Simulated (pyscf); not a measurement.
This saddle point was located with ωB97X-D3(BJ)/def2-SVP in PySCF.

```
Al
O 1 1.7269
H 2 0.9591 1 123.52
H 1 1.5795 2 125.37 3 -71.55
H 1 1.6703 4 109.49 2 -139.78
C 5 1.7531 1 82.80 4 -113.74
H 6 1.0938 5 86.63 1 129.54
H 6 1.0941 7 114.94 5 -86.98
C 6 1.4001 7 121.01 8 -158.98
H 9 1.0933 6 119.59 7 -1.02
H 9 1.0948 10 117.95 6 -159.21
```
Charge 0, spin multiplicity 1.

Surface: singlet, charge 0. Lowest wavenumbers (cm⁻¹): 782i, 147, 185, 231, 467.

**Question.** Name the species on either side of this saddle.

**Answer.** HO–AlH₂ + H₂C=CH₂ ⇌ H₃C–CH₂–AlH–OH, an addition across a multiple bond or ene-type step read from left to right: Al–H broken and Al–C, C–H formed. At CCSD(T)/def2-TZVPP + ΔMP2(QZVPP) it lies +7.9 kcal/mol from the left side and +39.6 kcal/mol from the right (each side as separated species at their lowest minima found). On the reactant side the descent ends in a bound adduct, 11.6 kcal/mol under the separated species and 15.3 kcal/mol under the saddle at ωB97X-D3(BJ)/def2-TZVP. At the saddle there is also a short Al–C contact that neither side keeps. At ωB97X-D3(BJ) the barrier from the zero used here is 3.7 kcal/mol. H₃C–CH₂–AlH–OH lies 15.0 kcal/mol over its isomer H₃C–Al(CH₃)–OH, and others may lie lower still (electronic energy, ωB97M-D3(BJ)). This is the saddle that the search found; another between the same sides may lie lower. The CCSD(T) − MP2 part came from the unnamed code, without density fitting, on the same reference.
